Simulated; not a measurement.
**Habitual settings against a tight run: MgAl2S4 (P1, 7 atoms in the cell)**

Self-consistent single point.

```
Mg(AlS2)2
1.0
    1.85762     1.07249    12.96114
   -1.85762     1.07249    12.96114
    0.00000    -2.14499    12.96114
Mg Al S
1 2 4
Cartesian
 -0.03158   0.06089  -0.03372
  0.01564   0.06880   9.37741
 -0.03076  -0.08150  29.49650
 -0.04810  -0.08131   4.47971
  0.03938   0.05619  34.37324
  0.02228  -0.04651  11.64687
  0.03313   0.02345  27.31026
```

Method: PBEsol, default PAW files made with PBE (plane waves).

Base settings: basis.ecutwfc = 420 eV; kpoints.mp_grid.grid = 6 6 6; hamiltonian.xc = pbesol; hamiltonian.pseudopotentials = {kind: paw} (the program's default PAW files); scf.occupations.method = gaussian; scf.occupations.width = 0.02 eV.

Tight run (finer mesh or higher cutoff; not a proven limit): basis.ecutwfc: 420 eV → 590 eV; kpoints.mp_grid.grid: 6 6 6 → 9 9 9; scf.convergence.dr2_threshold: default (1e-07 eV) → 1e-09 eV. It gave top of the valence band (on the code's own zero) 4.58 eV; gap on the k-point mesh 1.34 eV; pressure -1.44 GPa; largest force (vector length) 1.613 eV/Å.

Quick runs, as changes from the base:
- A: the base itself
- B: basis.ecutwfc: 420 eV → 250 eV; kpoints.mp_grid.grid: 6 6 6 → 1 1 1; hamiltonian.xc: pbesol → lda; scf.occupations.width: 0.02 eV → 0.2 eV [LDA (PW92)]
- C: basis.ecutwfc: 420 eV → 335 eV; kpoints.mp_grid.grid: 6 6 6 → 2 2 2; hamiltonian.xc: pbesol → lda; scf.occupations.method: gaussian → cold; scf.occupations.width: 0.02 eV → 0.5 eV; scf.convergence.dr2_threshold: default (1e-07 eV) → 0.0001 eV [LDA (PW92)]…
- D: basis.ecutwfc: 420 eV → 210 eV; kpoints.mp_grid.grid: 6 6 6 → 4 4 4; scf.convergence.dr2_threshold: default (1e-07 eV) → 0.001 eV
- E: basis.ecutwfc: 420 eV → 250 eV; kpoints.mp_grid.grid: 6 6 6 → 3 3 3; scf.occupations.method: gaussian → fermi_dirac; scf.occupations.width: 0.02 eV → 0.272 eV
- F: basis.ecutwfc: 420 eV → 250 eV; hamiltonian.xc: pbesol → lda; scf.occupations.method: gaussian → methfessel_paxton; scf.occupations.width: 0.02 eV → 0.136 eV; scf.convergence.dr2_threshold: default (1e-07 eV) → 0.001 eV [LDA (PW92)]

Energies are extrapolated to zero smearing width, which holds to low order in the width alone.

Dashes: energy of B, C, F, another energy zero; gap of B, left out as unsure on this mesh or at this smearing.

Gaps are read on each run's own mesh, which may miss the band edges.

† marks runs with another functional, U, potentials or spin treatment: their distance from the tight run is not a convergence error alone.

The count of work is k-points × plane waves × bands × iterations; it is no time. 

Pressures in the table are the program's without its Pulay estimate, at a fixed set of plane waves; the tight run's value above holds the estimate.

The starting cell comes from a database of computed structures (which also holds hypothetical and non-ambient phases and stackings), without a prior relaxation at this level. Its atoms were displaced at random from the sites of space group no. 166. In the base run, forces exceed 1 eV/Å.

```
run  energy less tight (meV/atom)  pressure less tight (GPa)  largest miss in a force vector (eV/Å)  gap on the mesh less tight (eV)  count of work / tight
---  ----------------------------  -------------------------  -------------------------------------  -------------------------------  ---------------------
A                             0.9                       0.00                                  0.002                            0.000                   0.14
B†                              –                      13.89                                  1.032                                –                0.00075
C†                              –                       1.03                                  0.521                           -0.086                  0.014
D                           367.6                     -11.16                                  0.154                            0.037                  0.014
E                           161.7                      -2.98                                  0.227                            0.199                 0.0091
F†                              –                      -5.67                                  0.140                           -0.089                  0.038
```

Among the runs at the tight run's level, the energy misses run from 0.9 to 367.6 meV/atom.

Keys are those of the program.
